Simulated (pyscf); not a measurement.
## Four-centre exchange: HO–SiH₂–O–SiH₃ + Br–B(Br)–Br -> H₃Si–O–SiH₂–O–B(Br)–Br + hydrogen bromide (HBr)

Gas phase, singlet surface, charge 0. Bonds broken: O4–H10, B11–Br12. Bonds formed: O4–B11, H10–Br12. PySCF, gas phase, ωB97X-D3(BJ)/def2-SVP geometries.

Transition state (Å):

```xyz
14

Si     1.0025    -0.8211    -0.1571
O     -0.6131    -0.6104    -0.5493
Si    -1.8815     0.3762    -0.8054
O     -2.0876     1.3897     0.5793
H      1.2345    -0.3746     1.2400
H      1.8585    -0.0623    -1.1073
H      1.2822    -2.2762    -0.2842
H     -3.1274    -0.4141    -0.8525
H     -1.7036     1.2887    -1.9538
H     -1.9281     1.0128     1.7713
B     -1.3348     2.5870     0.9250
Br    -1.1101     1.5698     3.0952
Br    -2.3488     4.2003     1.1507
Br     0.4327     2.7203     0.1386
```

One imaginary mode, 1207i cm⁻¹; descent along it reached the two sides named, in the forms told below.

```csv
bond,change,reactant side (Å),saddle,product side
O4–H10,breaks,0.972,1.260,2.9
B11–Br12,breaks,1.980,2.407,3.4
O4–B11,forms,1.580,1.456,1.333
H10–Br12,forms,2.6,1.653,1.420
```

Electronic energies relative to the separated reactants (kcal/mol):

| level | barrier | reaction energy | reverse barrier |
|---|---|---|---|
| ωB97X-D3(BJ)/def2-TZVP | 5.8 | -17.0 | 22.9 |
| PBE/def2-TZVP | 7.9 | -13.1 | 21.0 |
| r²SCAN/def2-TZVP | 5.9 | -15.9 | 21.8 |
| B3LYP-D3(BJ)/def2-TZVP | 4.8 | -18.5 | 23.3 |
| PBE0-D3(BJ)/def2-TZVP | 4.0 | -16.1 | 20.1 |
| M06-2X/def2-TZVP | 4.4 | -18.9 | 23.4 |
| ωB97M-D3(BJ)/def2-TZVP | 7.0 | -18.2 | 25.2 |
| HF/def2-TZVP | 25.9 | -19.4 | 45.3 |

With ωB97M-D3(BJ)/def2-TZVP energies and thermal terms (ideal gas, 1 atm, RRHO with modes under 100 cm⁻¹ raised to 100, one conformer, R ln 2 for chiral ones without a mode under 150 cm⁻¹), in kcal/mol:

```
T (K)  ΔH‡   ΔG‡     ΔH     ΔG
-----  ---  ----  -----  -----
298    4.7  18.1  -19.3  -17.0
600    5.3  31.5  -19.0  -14.7
900    6.1  44.4  -18.6  -12.7
1200   6.9  57.1  -18.3  -10.8
```

On the reactant side the descent ends in an adduct with a B–O contact (not fully relaxed), 14.1 kcal/mol under the separated species and 19.9 kcal/mol under the saddle at ωB97X-D3(BJ)/def2-TZVP. What is counted as formed (B–O) is already present as a longer contact in the reactant adduct; forming that adduct is a step of its own. One saddle was located; it need not be the lowest between these sides. Elements up to Kr have no core potential and no relativistic terms here.
